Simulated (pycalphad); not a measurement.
Source of the numbers: pycalphad with the COST 507 light-alloy database (1999); pressure 1 atm. The data set is of 1999 and partly superseded. Amounts are mole fractions of atoms. Diffusion is slow at the low end, where real alloys seldom reach equilibrium.

Give the equilibrium state of Ta-81.4Ti (at.%) at 900 K.

hcp, fraction 0.564, with 96.6 Ti at.%; bcc, fraction 0.436, with 61.8 Ti at.%.

Give the equilibrium state of Ta-81.4Ti (at.%) at 2100 K.

bcc, fraction 0.669, with 78.8 Ti at.%; liquid, fraction 0.331, with 86.7 Ti at.%.
